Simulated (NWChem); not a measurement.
A series in which one site is exchanged, each optimised at PBE0/def2-SVP with NWChem, gas phase unless a solvent is named. All stand in one matching conformer (torsions within 35°), which need not be the lowest. Some are not confirmed as minima by frequencies. def2 effective core potentials on In; no spin-orbit coupling.

A: C=[CH][In]([F])[F] (C$_{2}$H$_{3}$F$_{2}$In; site = In)
B: C=CB(F)F (C$_{2}$H$_{3}$BF$_{2}$; site = B)
C: C=[CH][Al]([F])[F] (C2H3AlF2; site = Al)
D: C=[CH][Ga]([F])[F] (C₂H₃F₂Ga; site = Ga)

Values for A:

```
Property                                      Result
--------------------------------------------  ------
dipole (D), PBE0/def2-SVP                       4.47
orbital gap (eV), PBE0/def2-SVP                 7.17
static polarisability, PBE/def2-SVPD (bohr³)    60.0
```

Question: How do these values change for the other members?

Answer: 
```json
[
 {"change from A": "dipole (D), PBE0/def2-SVP", "B": "-2.51", "C": "-2.04", "D": "-0.91"},
 {"change from A": "orbital gap (eV), PBE0/def2-SVP", "B": "-0.02", "C": "+0.07", "D": "+0.05"},
 {"change from A": "static polarisability, PBE/def2-SVPD (bohr³)", "B": "-19.6", "C": "-11.4", "D": "-8.3"}
]
```
